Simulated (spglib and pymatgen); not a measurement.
Space group Im-3m (No. 229); a = b = c = 8.8600 Å, α = β = γ = 90.00°

| atom | site | symmetry | x | y | z |
|---|---|---|---|---|---|
| Tm | 12e | 4m.m | 0.0000 | 0.0000 | 0.2947 |
| Al | 8c | .-3m | 0.2500 | 0.2500 | 0.2500 |
| Ni | 24h | m.m2 | 0.0000 | 0.3336 | 0.3336 |

Question: Generate every atomic position in the conventional cell.

Answer: 44 atoms, in fractional coordinates:

```
atom       x       y       z
----  ------  ------  ------
Tm    0.0000  0.0000  0.2947
Tm    0.0000  0.0000  0.7053
Tm    0.0000  0.2947  0.0000
Tm    0.0000  0.7053  0.0000
Tm    0.2053  0.5000  0.5000
Tm    0.2947  0.0000  0.0000
Tm    0.5000  0.2053  0.5000
Tm    0.5000  0.5000  0.2053
Tm    0.5000  0.5000  0.7947
Tm    0.5000  0.7947  0.5000
Tm    0.7053  0.0000  0.0000
Tm    0.7947  0.5000  0.5000
Al    0.2500  0.2500  0.2500
Al    0.2500  0.2500  0.7500
Al    0.2500  0.7500  0.2500
Al    0.2500  0.7500  0.7500
Al    0.7500  0.2500  0.2500
Al    0.7500  0.2500  0.7500
Al    0.7500  0.7500  0.2500
Al    0.7500  0.7500  0.7500
Ni    0.0000  0.3336  0.3336
Ni    0.0000  0.3336  0.6664
Ni    0.0000  0.6664  0.3336
Ni    0.0000  0.6664  0.6664
Ni    0.1664  0.1664  0.5000
Ni    0.1664  0.5000  0.1664
Ni    0.1664  0.5000  0.8336
Ni    0.1664  0.8336  0.5000
Ni    0.3336  0.0000  0.3336
Ni    0.3336  0.0000  0.6664
Ni    0.3336  0.3336  0.0000
Ni    0.3336  0.6664  0.0000
Ni    0.5000  0.1664  0.1664
Ni    0.5000  0.1664  0.8336
Ni    0.5000  0.8336  0.1664
Ni    0.5000  0.8336  0.8336
Ni    0.6664  0.0000  0.3336
Ni    0.6664  0.0000  0.6664
Ni    0.6664  0.3336  0.0000
Ni    0.6664  0.6664  0.0000
Ni    0.8336  0.1664  0.5000
Ni    0.8336  0.5000  0.1664
Ni    0.8336  0.5000  0.8336
Ni    0.8336  0.8336  0.5000
```

Structure: Materials Project mp-1191848, relaxed with DFT. Worked out with spglib and pymatgen to 0.01 Å.
